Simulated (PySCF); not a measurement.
PySCF input file for C5H7N, SMILES CC/C=C\C#N, PBE/pcSseg-1. Coordinates come from a B3LYP-D3(BJ)/def2-SVP optimisation. Other conformers were not sampled.

```python
import numpy as np
from pyscf import gto, scf, dft
from pyscf.prop.nmr import rks as nmr

mol = gto.M(
    atom='''
    C    -2.27984592    0.62736105    0.54021591
    C    -1.26673855   -0.42274942    0.06221361
    C    -0.36138892    0.10442454   -1.00622470
    C     0.97881586    0.21099050   -0.93489197
    C     1.73844578   -0.19442943    0.20815880
    N     2.36360298   -0.51911533    1.13205285
    H    -1.76826748    1.49157837    0.99161191
    H    -2.89778345    0.99934451   -0.29328986
    H    -2.95653055    0.19936928    1.29541522
    H    -0.67190147   -0.79390341    0.91123106
    H    -1.81503105   -1.29119038   -0.34688760
    H    -0.84258055    0.45344998   -1.92757123
    H     1.55114418    0.62157540   -1.77170921
    ''',
    basis='pcSseg-1',
    charge=0,
    spin=0,
    max_memory=1600,
    verbose=3,
)
mf = dft.RKS(mol, xc='pbe')
mf.grids.level = 3
mf.conv_tol = 1e-10
mf.max_cycle = 100
mf.kernel()
n = nmr.NMR(mf)
n.verbose = 2
n.max_cycle_cphf = 60
sigma = n.kernel()
print('atom   isotropic/ppm   span/ppm')
for i, s in enumerate(sigma):
    w = np.linalg.eigvalsh((s + s.T) / 2)
    print(f'{mol.atom_symbol(i):2s}{i + 1:3d} {w.mean():14.3f} {w[2] - w[0]:11.3f}')
```

Program output:

```
converged SCF energy = -249.112566513803
atom   isotropic/ppm   span/ppm
C   1        164.181      25.755
C   2        147.813      29.376
C   3         14.990     263.965
C   4         75.583     162.694
C   5         61.166     334.208
N   6        -64.000     437.095
H   7         30.236       9.364
H   8         30.134       9.340
H   9         29.829      10.425
H  10         28.348       8.096
H  11         28.991       9.662
H  12         24.763       6.356
H  13         26.000       5.895
```

The run converged.

Cost: about 25 core-seconds (a rough figure).
